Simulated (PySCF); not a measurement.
Gas-phase reaction: 2 AlCl + 2 HCl = 2 AlCl2 + H2

Method: PySCF energies (xtb for GFN2) plus ideal-gas RRHO corrections (1 bar). 'Table' is the NASA 1993 thermochemical table (part measured, part estimated). After a fit of one offset per element over all species, the range-separated, M06-2X, PBE0/def2-QZVP and CCSD(T)/def2-TZVPP enthalpies, where run, lie to one side of the table for AlCl (-22 kJ/mol), AlCl2 (+44 kJ/mol): a fault of the table's entry, another state or a shared error of the levels is possible; this was not checked at source. † marks an energy on the PBE0/def2-TZVP geometry and frequencies; other levels use their own. Open shells (unrestricted): AlCl2 (multiplicity 2); the rest are closed-shell singlets. GFN2 has no spin-polarisation term. B3LYP is the form with VWN-RPA correlation. For this reaction the table lies outside the span of B3LYP, CCSD(T), M06-2X, MP2, PBE0, r2SCAN, ωB97M-V, ωB97X-V in their largest bases here; which side is off was not settled. The harmonic model lacks anharmonicity and excited electronic states, which grow with temperature; levels with a mode under 35 cm⁻¹ are left out. The table's entry may be an old estimate for AlCl, AlCl2 (not checked at source).

log10 K (1 bar standard state):

```tsv
T (K)	table	B3LYP/def2-TZVP†	GFN2-xTB	HF/def2-TZVP†	M06-2X/def2-TZVP†
600	17.6	7.3	23.8	13.2	10.0
800	11.7	4.0	16.5	8.4	6.1
1600	3.0	-0.8	5.6	1.4	0.2
1800	2.0	-1.4	4.4	0.6	-0.4
2000	1.3	-1.8	3.5	0.0	-0.9
```
Ten kJ in ΔG° is worth 0.87 decades in K at 600 K and 0.26 at 2000 K.
